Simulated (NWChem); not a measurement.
C$_{2}$H$_{4}$FNOSi; SMILES C[Si@@H](F)OC#N

```xyz
10

C      1.1503     2.0173    -0.2540
Si    -0.0655     0.7361     0.2940
F     -1.5334     0.9958    -0.3633
O      0.5207    -0.7440    -0.3747
C      0.1411    -1.9339    -0.0445
N     -0.1699    -3.0353     0.2305
H      0.8393     3.0236     0.0908
H      1.2191     2.0306    -1.3602
H      2.1558     1.7994     0.1584
H     -0.2459     0.5225     1.7583
```
Atoms are numbered in this order, from 1.

Program: NWChem. Geometry: optimised at PBE-D3(BJ)/def2-SVP. Level: PBE/def2-SVP with SMD (1 M gas to 1 M solution), gas-phase geometry. Reactions with the solvent are ignored.

### Question
Among these, which solvent gives the lowest value of “dipole in solution (D)”?
A) N,N-dimethylformamide
B) acetonitrile
C) chloroform
D) 1-propanol

### Answer
C, chloroform. Values: chloroform 6.45; 1-propanol 6.70; acetonitrile 6.73; N,N-dimethylformamide 6.73
